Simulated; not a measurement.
Input (B3LYP-D3(BJ)/def2-TZVP):

Input for the program:
```yaml
crystal:
  periodic: [false, false, false]
  atoms:
    - {symbol: O, position_ang: [0.15001685, -1.16965841, -0.01670752]}
    - {symbol: Sn, position_ang: [-1.79730910, -1.11382388, -0.00823434]}
    - {symbol: H, position_ang: [-2.38541597, -0.34959809, -1.40965614]}
    - {symbol: H, position_ang: [-2.38027116, -0.31830939, 1.38724347]}
    - {symbol: Sn, position_ang: [1.33263422, 0.36794518, -0.01998009]}
    - {symbol: H, position_ang: [0.45465227, 1.85908220, -0.00910428]}
    - {symbol: H, position_ang: [2.32659649, 0.36227571, -1.40841670]}
    - {symbol: H, position_ang: [2.34586684, 0.38198832, 1.37411175]}
basis:
  gaussian:
    orbitals: def2-TZVP
hamiltonian:
  xc: b3lyp
  dispersion: d3bj
total_charge: -1
relax: {f_tol: 0.002, max_steps: 150}
```

Output:

```
Functional definition: B3LYP
integrals: 0.09 GiB planned
1235 factors; their error is unknown
mean field: 0.77 GiB planned
mean field evaluation 1: about -13794.3333 eV, gradient 3.3e1 eV
mean field evaluation 2: about -13791.3230 eV, gradient 5.4e1 eV
mean field evaluation 4: about -13796.6066 eV, gradient 2.8e0 eV
mean field evaluation 8: about -13796.6232 eV, gradient 3.4e-2 eV
mean field evaluation 16: about -13796.7475 eV, gradient 3.5e-5 eV
mean field -13796.74746859 eV, -507.0211176994 hartree, gradient 3.5e-5 eV, S^2 0.000000; 0 other end points of the search recorded, 0 dependent functions left out
the calculation of the forces begins
reference -13796.74778201 eV, -507.0211292173 hartree; 29, 29 occupied and 132, 132 virtual orbitals, 1235 factors
relax step   1: F+E_penalty+E_count = -13797.05210075 eV  Δ(F+E_penalty+E_count) = +0.000e0 eV  max|allowed force component| = 3.574e0 eV/Å  Δτ_max = 0.0000 Å  (28 SCF iters, accepted)
these checks for a lower state are left out or cut short: starts, cluster_reference, orbital_swaps, neighbouring_geometries, increment
integrals: 0.09 GiB planned
1235 factors; their error is unknown
mean field: 0.77 GiB planned
mean field -13797.50316539 eV, -507.0488890445 hartree, gradient 1.4e-5 eV, S^2 0.000000; 0 other end points of the search recorded, 0 dependent functions left out
the calculation of the forces begins
reference -13797.50347786 eV, -507.0489005277 hartree; 29, 29 occupied and 132, 132 virtual orbitals, 1235 factors
relax step   2: F+E_penalty+E_count = -13797.80606396 eV  Δ(F+E_penalty+E_count) = -7.540e-1 eV  max|allowed force component| = 1.423e0 eV/Å  Δτ_max = 0.1948 Å  (36 SCF iters, accepted)
these checks for a lower state are left out or cut short: starts, cluster_reference, orbital_swaps, neighbouring_geometries, increment
integrals: 0.09 GiB planned
1235 factors; their error is unknown
mean field: 0.76 GiB planned
mean field evaluation 32: about -13797.6770 eV, gradient 1.4e-5 eV
mean field -13797.67704696 eV, -507.0552790743 hartree, gradient 1.4e-5 eV, S^2 0.000000; 0 other end points of the search recorded, 0 dependent functions left out
the calculation of the forces begins
reference -13797.67735688 eV, -507.0552904637 hartree; 29, 29 occupied and 132, 132 virtual orbitals, 1235 factors
relax step   3: F+E_penalty+E_count = -13797.98135737 eV  Δ(F+E_penalty+E_count) = -1.753e-1 eV  max|allowed force component| = 6.918e-1 eV/Å  Δτ_max = 0.1951 Å  (31 SCF iters, accepted)
these checks for a lower state are left out or cut short: starts, cluster_reference, orbital_swaps, neighbouring_geometries, increment
integrals: 0.09 GiB planned
1235 factors; their error is unknown
mean field: 0.77 GiB planned
mean field -13797.70190511 eV, -507.0561925946 hartree, gradient 1.2e-5 eV, S^2 0.000000; 0 other end points of the search recorded, 0 dependent functions left out
the calculation of the forces begins
reference -13797.70221333 eV, -507.0562039214 hartree; 29, 29 occupied and 132, 132 virtual orbitals, 1235 factors
relax step   4: F+E_penalty+E_count = -13798.00972609 eV  Δ(F+E_penalty+E_count) = -2.837e-2 eV  max|allowed force component| = 2.272e-1 eV/Å  Δτ_max = 0.0784 Å  (30 SCF iters, accepted)
these checks for a lower state are left out or cut short: starts, cluster_reference, orbital_swaps, neighbouring_geometries, increment
integrals: 0.09 GiB planned
1235 factors; their error is unknown
mean field: 0.77 GiB planned
mean field -13797.70341864 eV, -507.0562482157 hartree, gradient 1.5e-5 eV, S^2 0.000000; 0 other end points of the search recorded, 0 dependent functions left out
the calculation of the forces begins
reference -13797.70372664 eV, -507.0562595345 hartree; 29, 29 occupied and 132, 132 virtual orbitals, 1235 factors
relax step   5: F+E_penalty+E_count = -13798.01386932 eV  Δ(F+E_penalty+E_count) = -4.143e-3 eV  max|allowed force component| = 1.623e-1 eV/Å  Δτ_max = 0.0607 Å  (31 SCF iters, accepted)
these checks for a lower state are left out or cut short: starts, cluster_reference, orbital_swaps, neighbouring_geometries, increment
integrals: 0.09 GiB planned
1235 factors; their error is unknown
mean field: 0.77 GiB planned
[...]
1235 factors; their error is unknown
mean field: 0.77 GiB planned
mean field -13797.72004257 eV, -507.0568591340 hartree, gradient 1.3e-5 eV, S^2 0.000000; 0 other end points of the search recorded, 0 dependent functions left out
the calculation of the forces begins
reference -13797.72034650 eV, -507.0568703031 hartree; 29, 29 occupied and 132, 132 virtual orbitals, 1235 factors
relax step  42: F+E_penalty+E_count = -13798.03523381 eV  Δ(F+E_penalty+E_count) = -6.472e-6 eV  max|allowed force component| = 3.473e-3 eV/Å  Δτ_max = 0.0147 Å  (32 SCF iters, accepted)
these checks for a lower state are left out or cut short: starts, cluster_reference, orbital_swaps, neighbouring_geometries, increment
integrals: 0.09 GiB planned
1235 factors; their error is unknown
mean field: 0.77 GiB planned
mean field -13797.72005969 eV, -507.0568597629 hartree, gradient 1.3e-5 eV, S^2 0.000000; 0 other end points of the search recorded, 0 dependent functions left out
the calculation of the forces begins
reference -13797.72036357 eV, -507.0568709303 hartree; 29, 29 occupied and 132, 132 virtual orbitals, 1235 factors
relax step  43: F+E_penalty+E_count = -13798.03523641 eV  Δ(F+E_penalty+E_count) = -2.601e-6 eV  max|allowed force component| = 4.712e-3 eV/Å  Δτ_max = 0.0115 Å  (32 SCF iters, accepted)
these checks for a lower state are left out or cut short: starts, cluster_reference, orbital_swaps, neighbouring_geometries, increment
integrals: 0.09 GiB planned
1235 factors; their error is unknown
mean field: 0.77 GiB planned
mean field -13797.72007575 eV, -507.0568603534 hartree, gradient 8.9e-6 eV, S^2 0.000000; 0 other end points of the search recorded, 0 dependent functions left out
the calculation of the forces begins
reference -13797.72037962 eV, -507.0568715203 hartree; 29, 29 occupied and 132, 132 virtual orbitals, 1235 factors
relax step  44: F+E_penalty+E_count = -13798.03523808 eV  Δ(F+E_penalty+E_count) = -1.672e-6 eV  max|allowed force component| = 4.805e-3 eV/Å  Δτ_max = 0.0045 Å  (23 SCF iters, accepted)
these checks for a lower state are left out or cut short: starts, cluster_reference, orbital_swaps, neighbouring_geometries, increment
integrals: 0.09 GiB planned
1235 factors; their error is unknown
mean field: 0.77 GiB planned
mean field -13797.72017533 eV, -507.0568640129 hartree, gradient 1.3e-5 eV, S^2 0.000000; 0 other end points of the search recorded, 0 dependent functions left out
the calculation of the forces begins
reference -13797.72047910 eV, -507.0568751763 hartree; 29, 29 occupied and 132, 132 virtual orbitals, 1235 factors
relax step  45: F+E_penalty+E_count = -13798.03524425 eV  Δ(F+E_penalty+E_count) = -6.173e-6 eV  max|allowed force component| = 4.409e-3 eV/Å  Δτ_max = 0.0259 Å  (32 SCF iters, accepted)
these checks for a lower state are left out or cut short: starts, cluster_reference, orbital_swaps, neighbouring_geometries, increment
integrals: 0.09 GiB planned
1235 factors; their error is unknown
mean field: 0.77 GiB planned
mean field evaluation 320: about -13797.5942 eV, gradient 2.4e-3 eV
mean field -13797.72026723 eV, -507.0568673901 hartree, gradient 1.3e-5 eV, S^2 0.000000; 0 other end points of the search recorded, 0 dependent functions left out
the calculation of the forces begins
reference -13797.72057091 eV, -507.0568785500 hartree; 29, 29 occupied and 132, 132 virtual orbitals, 1235 factors
relax step  46: F+E_penalty+E_count = -13798.03516505 eV  Δ(F+E_penalty+E_count) = +7.920e-5 eV  max|allowed force component| = 2.880e-2 eV/Å  Δτ_max = 0.0344 Å  (31 SCF iters, rejected (line search))
these checks for a lower state are left out or cut short: starts, cluster_reference, orbital_swaps, neighbouring_geometries, increment
integrals: 0.09 GiB planned
1235 factors; their error is unknown
mean field: 0.77 GiB planned
mean field -13797.72035536 eV, -507.0568706285 hartree, gradient 1.3e-5 eV, S^2 0.000000; 0 other end points of the search recorded, 0 dependent functions left out
the calculation of the forces begins
reference -13797.72065917 eV, -507.0568817935 hartree; 29, 29 occupied and 132, 132 virtual orbitals, 1235 factors
relax step  47: F+E_penalty+E_count = -13798.03523445 eV  Δ(F+E_penalty+E_count) = +9.798e-6 eV  max|allowed force component| = 1.082e-2 eV/Å  Δτ_max = 0.0172 Å  (32 SCF iters, rejected (line search))
these checks for a lower state are left out or cut short: starts, cluster_reference, orbital_swaps, neighbouring_geometries, increment
integrals: 0.09 GiB planned
1235 factors; their error is unknown
mean field: 0.77 GiB planned
mean field -13797.72017771 eV, -507.0568641002 hartree, gradient 1.3e-5 eV, S^2 0.000000; 0 other end points of the search recorded, 0 dependent functions left out
the calculation of the forces begins
reference -13797.72048144 eV, -507.0568752621 hartree; 29, 29 occupied and 132, 132 virtual orbitals, 1235 factors
relax step  48: F+E_penalty+E_count = -13798.03523495 eV  Δ(F+E_penalty+E_count) = +9.297e-6 eV  max|allowed force component| = 8.115e-3 eV/Å  Δτ_max = 0.0084 Å  (32 SCF iters, rejected (line search))
these checks for a lower state are left out or cut short: starts, cluster_reference, orbital_swaps, neighbouring_geometries, increment
integrals: 0.09 GiB planned
1235 factors; their error is unknown
mean field: 0.77 GiB planned
mean field -13797.72022292 eV, -507.0568657616 hartree, gradient 1.6e-5 eV, S^2 0.000000; 0 other end points of the search recorded, 0 dependent functions left out
the calculation of the forces begins
reference -13797.72052669 eV, -507.0568769249 hartree; 29, 29 occupied and 132, 132 virtual orbitals, 1235 factors
relax step  49: F+E_penalty+E_count = -13798.03525941 eV  Δ(F+E_penalty+E_count) = -1.516e-5 eV  max|allowed force component| = 1.848e-3 eV/Å  Δτ_max = 0.0040 Å  (24 SCF iters, accepted)
these checks for a lower state are left out or cut short: starts, cluster_reference, orbital_swaps, neighbouring_geometries, increment
integrals: 0.09 GiB planned
1235 factors; their error is unknown
mean field: 0.77 GiB planned
mean field evaluation 352: about -13797.7203 eV, gradient 1.3e-5 eV
mean field -13797.72029126 eV, -507.0568682730 hartree, gradient 1.3e-5 eV, S^2 0.000000; 0 other end points of the search recorded, 0 dependent functions left out
the calculation of the forces begins
reference -13797.72059500 eV, -507.0568794351 hartree; 29, 29 occupied and 132, 132 virtual orbitals, 1235 factors
relax step  50: F+E_penalty+E_count = -13798.03526389 eV  Δ(F+E_penalty+E_count) = -4.476e-6 eV  max|allowed force component| = 3.541e-3 eV/Å  Δτ_max = 0.0121 Å  (32 SCF iters, accepted)
these checks for a lower state are left out or cut short: starts, cluster_reference, orbital_swaps, neighbouring_geometries, increment
integrals: 0.09 GiB planned
1235 factors; their error is unknown
mean field: 0.77 GiB planned
mean field -13797.72031867 eV, -507.0568692805 hartree, gradient 1.4e-5 eV, S^2 0.000000; 0 other end points of the search recorded, 0 dependent functions left out
the calculation of the forces begins
reference -13797.72062239 eV, -507.0568804419 hartree; 29, 29 occupied and 132, 132 virtual orbitals, 1235 factors
relax step  51: F+E_penalty+E_count = -13798.03526571 eV  Δ(F+E_penalty+E_count) = -1.817e-6 eV  max|allowed force component| = 3.476e-3 eV/Å  Δτ_max = 0.0065 Å  (23 SCF iters, accepted)
these checks for a lower state are left out or cut short: starts, cluster_reference, orbital_swaps, neighbouring_geometries, increment
integrals: 0.09 GiB planned
1235 factors; their error is unknown
mean field: 0.77 GiB planned
mean field -13797.72032282 eV, -507.0568694330 hartree, gradient 1.0e-5 eV, S^2 0.000000; 0 other end points of the search recorded, 0 dependent functions left out
the calculation of the forces begins
reference -13797.72062652 eV, -507.0568805937 hartree; 29, 29 occupied and 132, 132 virtual orbitals, 1235 factors
relax step  52: F+E_penalty+E_count = -13798.03526705 eV  Δ(F+E_penalty+E_count) = -1.345e-6 eV  max|allowed force component| = 2.366e-3 eV/Å  Δτ_max = 0.0039 Å  (23 SCF iters, accepted)
these checks for a lower state are left out or cut short: starts, cluster_reference, orbital_swaps, neighbouring_geometries, increment
integrals: 0.09 GiB planned
1235 factors; their error is unknown
mean field: 0.77 GiB planned
mean field -13797.72031115 eV, -507.0568690041 hartree, gradient 6.7e-5 eV, S^2 0.000000; 0 other end points of the search recorded, 0 dependent functions left out
the calculation of the forces begins
reference -13797.72061484 eV, -507.0568801644 hartree; 29, 29 occupied and 132, 132 virtual orbitals, 1235 factors
relax step  53: F+E_penalty+E_count = -13798.03526752 eV  Δ(F+E_penalty+E_count) = -4.700e-7 eV  max|allowed force component| = 1.882e-3 eV/Å  Δτ_max = 0.0009 Å  (20 SCF iters, accepted)
integrals: 0.09 GiB planned
1235 factors; their error is unknown
mean field: 0.77 GiB planned
mean field evaluation 384: about -13797.7203 eV, gradient 1.0e-3 eV
mean field -13797.72031115 eV, -507.0568690041 hartree, gradient 6.7e-5 eV, S^2 0.000000; 1 other end points of the search recorded, 0 dependent functions left out
the calculation of the forces begins
reference -13797.72061484 eV, -507.0568801644 hartree; 29, 29 occupied and 132, 132 virtual orbitals, 1235 factors
Total energy: -13798.03557121 eV, -507.0684545975 hartree
Atom 0 at     0.144872    -1.169262     0.571721 Å, force     0.001882     0.001169    -0.000003 eV/Å
Atom 1 at    -1.884484    -1.413429     0.033413 Å, force    -0.000777    -0.000181    -0.000062 eV/Å
Atom 2 at    -1.696259    -0.696989    -1.633637 Å, force     0.000081     0.000160    -0.000240 eV/Å
Atom 3 at    -2.424796     0.207547     0.668496 Å, force     0.000031     0.000216     0.000010 eV/Å
Atom 4 at     1.190028     0.399518     0.151026 Å, force    -0.000659    -0.001280    -0.000592 eV/Å
Atom 5 at     0.521385     1.860186     0.796268 Å, force     0.000014    -0.000131    -0.000086 eV/Å
Atom 6 at     1.421496     0.621811    -1.551249 Å, force    -0.000172    -0.000121     0.001241 eV/Å
Atom 7 at     2.774529     0.210520     0.853219 Å, force    -0.000401     0.000169    -0.000267 eV/Å
Dipole moment:     0.662203     0.333411     0.034008 e Å
```

It need not be the lowest isomer of its formula. Whether it binds its extra electron was not tested at this geometry.
